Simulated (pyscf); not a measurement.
PySCF, gas phase, ωB97X-D3(BJ)/def2-SVP geometries. MP2 and CC: frozen core, UHF for open shells. ΔMP2 is the change of the MP2 total energy from the triple- to the quadruple-zeta basis.

Estimate the classical barrier height and the reaction energy of :C=C(F)–F [singlet] -> F–C≡C–F at CCSD(T)/def2-TZVPP + ΔMP2(QZVPP). The step runs on the singlet surface, breaks C–F and forms C–F; take the reactant's lowest minimum found as zero.

ΔE‡ = 1.64 eV, ΔE = -1.30 eV. Zero-point energy shifts the barrier by -0.07 eV. It is a group migration, with an imaginary mode of 450i cm⁻¹. This is the saddle that the search found; another between the same sides may lie lower. The CCSD(T) − MP2 part came from the unnamed code, without density fitting, on the same reference.
